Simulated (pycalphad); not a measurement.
Computed with pycalphad from the COST 507 light-alloy database (1999), at 1 atm. No gas phase is included, though pure Zn would boil below 1450 K. The data set is of 1999 and partly superseded. Diffusion is slow at the low end, where real alloys seldom reach equilibrium.

**Question.** How does the equilibrium phase assembly of Zn-25.2Al (at.%) change on cooling from 1450 K to 350 K?

**Answer.** 
```tsv
T (K)	phases above	phases below
715.4	liquid	fcc + liquid
654.0	fcc + liquid	fcc + hcp (Zn)
```
Changes were sought between steps of 50 K, so a narrower field can be missed.
